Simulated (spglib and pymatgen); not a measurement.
MgAu$_{3}$: orthorhombic, a = 5.7582 Å, b = 20.1546 Å, c = 9.5199 Å, α = 90.00°, β = 90.00°, γ = 90.00°.

Problem. Compute d for (232) and (023) and their interplanar angle.

Solution. d(232) = 2.313 Å, d(023) = 3.027 Å, angle between normals 55.5°; both lie in the zone [5 -6 4].

Problem. Give the spacings of the planes (-2 2 3) and (3 0 -1) and the angle between them.

Solution. d(-2 2 3) = 2.086 Å, d(3 0 -1) = 1.882 Å, angle between normals 147.2°; both lie in the zone [-2 7 -6].

Problem. Compute d for (-1 1 3) and (1 -2 2) and their interplanar angle.

Solution. d(-1 1 3) = 2.753 Å, d(1 -2 2) = 3.447 Å, angle between normals 72.8°; both lie in the zone [851].

Structure: Materials Project mp-30408, relaxed with DFT. Worked out with spglib and pymatgen to 0.01 Å.
